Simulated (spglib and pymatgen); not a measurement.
## Hg3(SCl)2: a form to analyse

Space group I2₁3 (No. 199); a = b = c = 9.070 Å, α = β = γ = 90.00°

```csv
atom,site,symmetry,x,y,z
Hg,12b,2..,0.0514,0.5000,0.2500
S,8a,.3.,0.4853,0.4853,0.4853
Cl,8a,.3.,0.2403,0.2403,0.2403
```

Q: List the strongest reflections for Cu Kα radiation (λ = 1.54184 Å).

A: Simulated powder pattern, Cu Kα, λ = 1.54184 Å (kinematic, ideal powder, no thermal factors, no anomalous dispersion; the 30 strongest lines at most, above 1 %, up to 2θ = 90°):

```csv
2θ (°),d (Å),I/Imax (%),hkl
13.81,6.413,37,(110)
19.57,4.535,13,(200)
24.03,3.703,100,(211)
27.82,3.207,1.7,(220)
31.18,2.868,52,(310)+(301)
34.25,2.618,45,(222)
37.09,2.424,30,(321)+(312)
39.75,2.267,32,(400)
42.28,2.138,30,(411)+(330)
44.68,2.028,12,(402)+(420)
46.99,1.934,3.8,(332)
51.37,1.779,40,(431)+(413)
55.49,1.656,23,(512)+(521)
57.48,1.603,12,(440)
59.42,1.555,17,(433)+(503)
61.33,1.512,2.7,(442)+(600)
63.20,1.471,24,(532)+(611)
65.04,1.434,5.7,(620)+(602)
66.85,1.400,6.5,(514)+(541)
68.64,1.367,5.2,(622)
70.41,1.337,7.9,(613)+(631)
72.15,1.309,1.7,(444)
73.89,1.283,16,(710)+(543)
75.60,1.258,1.7,(604)+(640)
77.31,1.234,6.5,(633)+(552)
79.00,1.212,6.0,(642)+(624)
80.68,1.191,2.2,(730)+(703)
84.02,1.152,14,(651)+(723)
87.34,1.116,16,(714)+(741)
89.00,1.100,7.0,(802)+(820)
```

Coordinates from mp-23418 of the Materials Project (computed, not measured). Analysis: spglib and pymatgen, 0.01 Å.
